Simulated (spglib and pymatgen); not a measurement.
**Ca2InPd2 in C2/c**

Space group C2/c (No. 15); a = 10.164 Å, b = 5.748 Å, c = 8.167 Å, α = 90.00°, β = 104.73°, γ = 90.00°

```csv
atom,site,symmetry,x,y,z
Ca,8f,1,0.3511,0.1465,0.3508
In,4e,2,0.0000,0.1522,0.2500
Pd,8f,1,0.1339,0.1380,0.0028
```

Q: Expand the sites to the full conventional cell.

A: 20 atoms, in fractional coordinates:

```json
[
 {"atom": "Ca", "x": "0.1489", "y": "0.3535", "z": "0.6492"},
 {"atom": "Ca", "x": "0.1489", "y": "0.6465", "z": "0.1492"},
 {"atom": "Ca", "x": "0.3511", "y": "0.1465", "z": "0.3508"},
 {"atom": "Ca", "x": "0.3511", "y": "0.8535", "z": "0.8508"},
 {"atom": "Ca", "x": "0.6489", "y": "0.1465", "z": "0.1492"},
 {"atom": "Ca", "x": "0.6489", "y": "0.8535", "z": "0.6492"},
 {"atom": "Ca", "x": "0.8511", "y": "0.3535", "z": "0.8508"},
 {"atom": "Ca", "x": "0.8511", "y": "0.6465", "z": "0.3508"},
 {"atom": "In", "x": "0.0000", "y": "0.1522", "z": "0.2500"},
 {"atom": "In", "x": "0.0000", "y": "0.8478", "z": "0.7500"},
 {"atom": "In", "x": "0.5000", "y": "0.3478", "z": "0.7500"},
 {"atom": "In", "x": "0.5000", "y": "0.6522", "z": "0.2500"},
 {"atom": "Pd", "x": "0.1339", "y": "0.1380", "z": "0.0028"},
 {"atom": "Pd", "x": "0.1339", "y": "0.8620", "z": "0.5028"},
 {"atom": "Pd", "x": "0.3661", "y": "0.3620", "z": "0.9972"},
 {"atom": "Pd", "x": "0.3661", "y": "0.6380", "z": "0.4972"},
 {"atom": "Pd", "x": "0.6339", "y": "0.3620", "z": "0.5028"},
 {"atom": "Pd", "x": "0.6339", "y": "0.6380", "z": "0.0028"},
 {"atom": "Pd", "x": "0.8661", "y": "0.1380", "z": "0.4972"},
 {"atom": "Pd", "x": "0.8661", "y": "0.8620", "z": "0.9972"}
]
```

Coordinates from mp-20792 of the Materials Project (computed, not measured). (spglib and pymatgen; tolerance 0.01 Å.)
